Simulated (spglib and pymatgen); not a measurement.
Simulated powder pattern, Cu Kα1, λ = 1.54056 Å (kinematic, ideal powder, no thermal factors, no anomalous dispersion; the 14 strongest lines at most, above 1 %, up to 2θ = 90°):

```
2θ (°)  I/Imax (%)
------  ----------
21.92           18
24.82           28
25.55           12
28.08           18
28.40           58
29.02          100
30.88           13
33.72           49
34.74           15
37.00           15
39.53           11
41.49           33
47.43           16
51.05           22
```

Which structure gives this pattern?
A) Ba2InBiSe5, Cmc2₁ (No. 36), a = 4.3791 Å, b = 19.4553 Å, c = 13.4281 Å, α = β = γ = 90.00°
B) Ba2InSbSe5, Cmc2₁ (No. 36), a = 4.3490 Å, b = 19.3817 Å, c = 13.3821 Å, α = β = γ = 90.00°
C) Ba2SmInSe5, Cmc2₁ (No. 36), a = 4.3520 Å, b = 19.1609 Å, c = 13.5048 Å, α = β = γ = 90.00°
D) Ba2YbInSe5, Cmc2₁ (No. 36), a = 4.3678 Å, b = 19.0177 Å, c = 13.4256 Å, α = β = γ = 90.00°

B, Ba2InSbSe5, Cmc2₁ (No. 36), a = 4.3490 Å, b = 19.3817 Å, c = 13.3821 Å, α = β = γ = 90.00°

Other candidates: Ba2SmInSe5, DFT-relaxed, Materials Project mp-1188304; Ba2YbInSe5, DFT-relaxed, Materials Project mp-1188896; Ba2InBiSe5, DFT-relaxed, Materials Project mp-1105202.

Coordinates from mp-1189339 of the Materials Project (computed, not measured). By spglib and pymatgen, symprec 0.01 Å.
